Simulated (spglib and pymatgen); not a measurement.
Cs2HgMoF6: one structure

A powder of Cs$_{2}$HgMoF$_{6}$ is cubic.

Simulated powder pattern, Co Kα, λ = 1.79026 Å (kinematic, ideal powder, no thermal factors, no anomalous dispersion; the 18 strongest lines at most, above 1 %, up to 2θ = 90°):

```tsv
2θ (°)	I/Imax (%)
17.82	2.2
20.61	3.1
29.31	100
34.51	5.5
41.93	29
45.89	5.1
51.97	38
55.39	1.8
60.79	18
63.90	1.3
68.90	22
76.58	5.6
84.03	24
86.79	1.9
```

Q: Index the lines and give the lattice centring and cell parameters.

A: With 1/d² = (h² + k² + l²)/a², the values of sin²θ stand in the ratios 3 : 4 : 8 : 11 : 16 : 19 : 24 : 27 : 32 : 35 : 40 : 48 : 56 : 59. Centring F, a = 10.0080 Å, b = 10.0080 Å, c = 10.0080 Å, α = 90.00°, β = 90.00°, γ = 90.00°. Lines: 17.82° (111), 20.61° (200), 29.31° (220), 34.51° (311), 41.93° (400), 45.89° (331), 51.97° (422), 55.39° (333)+(511), 60.79° (440), 63.90° (531), 68.90° (620), 76.58° (444), 84.03° (642), 86.79° (731)+(553). The structure behind the pattern has space group Fm-3m (No. 225); the lines alone need not fix it.

Structure: Materials Project mp-1113177, relaxed with DFT. By spglib and pymatgen, symprec 0.01 Å.
